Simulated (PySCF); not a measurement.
HCl5Si2, SMILES Cl[Si](Cl)([SiH](Cl)Cl)Cl, B3LYP/def2-SVP optimised geometry.

```
8

Cl    -0.77    -1.17    -3.59
Si    -1.47    -2.13    -1.89
Cl    -3.54    -2.14    -1.86
Si    -0.69    -0.97     0.00
Cl    -1.38     0.97     0.00
Cl    -1.36    -1.93     1.71
Cl     1.38    -0.97     0.00
H     -0.99    -3.54    -1.91
```

Density from B3LYP/def2-TZVP run with PySCF at that geometry.

Minimum of the electron density along straight lines between bonded atoms, close to the bond critical point (lines longer than 1.1 times the sum of covalent radii, or with two minima, are not listed):

```tsv
bond	length / Å	ρ at the minimum / e bohr⁻³	∇²ρ there / e bohr⁻⁵	position (fraction from the first atom)
Cl1–Si2	2.071	0.098	0.19	0.64
Si2–Cl3	2.071	0.098	0.19	0.36
Si2–Si4	2.348	0.100	-0.19	0.47
Si4–Cl5	2.063	0.101	0.19	0.36
Si4–Cl6	2.068	0.100	0.18	0.36
Si4–Cl7	2.068	0.100	0.18	0.36
Si2–H8	1.483	0.127	0.11	0.49
```
